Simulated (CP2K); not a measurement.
CP2K run on a (110) slab of GaN (cut from a parent of space group no. 216; 8 atoms in the cell): self-consistent single point.

Method of the run: PBE, GPW, DZVP-MOLOPT-SR-GTH basis, GTH-PBE potentials (GTH_POTENTIALS) (CP2K).

The change in words: vacuum of 6 angstrom (first run: 14 Å); SURFACE_DIPOLE_CORRECTION: default → T. Reference geometry:
```
GaN
1.0
    4.49740     0.00000     0.00000
    0.00000     3.18014     0.00000
    0.00000     0.00000    18.77021
Ga N
4 4
Cartesian
  0.00000   2.38511   8.59011
  2.24870   0.79504   6.99999
  0.00000   2.38511  11.77022
  2.24870   0.79504  10.18010
  1.12435   2.38511   6.99999
  3.37305   0.79504   8.59011
  1.12435   2.38511  10.18010
  3.37305   0.79504  11.77022
```

Reference input (self-consistent single point, DFT PBE, GPW, DZVP-MOLOPT-SR-GTH basis, GTH-PBE potentials (GTH_POTENTIALS)): CUTOFF = 600 Ry; REL_CUTOFF = 40 Ry; SMEAR/METHOD = FERMI_DIRAC; ELECTRONIC_TEMPERATURE = 232.09 K; KPOINTS/SCHEME = MONKHORST-PACK 3 4 1; GAMMA_CENTERED = T; XC_FUNCTIONAL = PBE; Ga/BASIS_SET = DZVP-MOLOPT-SR-GTH-q13; Ga/POTENTIAL = GTH-PBE-q13; N/BASIS_SET = DZVP-MOLOPT-SR-GTH-q5; N/POTENTIAL = GTH-PBE-q5; METHOD = GPW. This run's input differs from it in these lines:

```diff
@@ -11,2 +11,4 @@
     POTENTIAL_FILE_NAME GTH_POTENTIALS
+    SURFACE_DIPOLE_CORRECTION T
+    SURF_DIP_DIR Z
     &QS
@@ -64,3 +66,3 @@
     &CELL
-      ABC 4.49740000 3.18014200 18.77020900
+      ABC 4.49740000 3.18014200 10.77022300
       ALPHA_BETA_GAMMA 90.00000000 90.00000000 90.00000000
@@ -70,10 +72,10 @@
       SCALED
-      Ga       0.00000000     0.75000000     0.45764600
-      Ga       0.50000000     0.25000000     0.37293100
-      Ga       0.00000000     0.75000000     0.62706900
-      Ga       0.50000000     0.25000000     0.54235400
-      N        0.25000000     0.75000000     0.37293100
-      N        0.75000000     0.25000000     0.45764600
-      N        0.25000000     0.75000000     0.54235400
-      N        0.75000000     0.25000000     0.62706900
+      Ga       0.00000000     0.75000000     0.42618600
+      Ga       0.50000000     0.25000000     0.27854600
+      Ga       0.00000000     0.75000000     0.72145400
+      Ga       0.50000000     0.25000000     0.57381400
+      N        0.25000000     0.75000000     0.27854600
+      N        0.75000000     0.25000000     0.42618600
+      N        0.25000000     0.75000000     0.57381400
+      N        0.75000000     0.25000000     0.72145400
     &END COORD
```

The program printed (abridged):

```
 SCF WAVEFUNCTION OPTIMIZATION

  Step     Update method      Time    Convergence         Total energy    Change

 *******************************************************************************
 *   ___                                                                       *
 *  /   \                                                                      *
 * [ABORT]                                                                     *
 *  \___/       Dipole correction needs more vacuum space above the surface    *
 *    |                                                                        *
   [... lines left out ...]
 * / \                                                    surface_dipole.F:207 *
 *******************************************************************************

 ===== Routine Calling Stack =====

            9 calc_dipsurf_potential
            8 qs_ks_build_kohn_sham_matrix
            7 rebuild_ks_matrix
            6 qs_ks_update_qs_env
            5 scf_env_do_scf_inner_loop
            4 scf_env_do_scf
            3 qs_energies
            2 qs_forces
            1 CP2K
Abort(1) on node 0 (rank 0 in comm 0): application called MPI_Abort(MPI_COMM_WORLD, 1) - process 0
```

The program stopped with an error. 

The starting cell has typed, rounded lattice constants, without a prior relaxation at this level. The slab is cut from that crystal, and its faces are unrelaxed. Its lattice was rescaled by up to half a per cent. Values carry the incompleteness of an atom-centred basis.
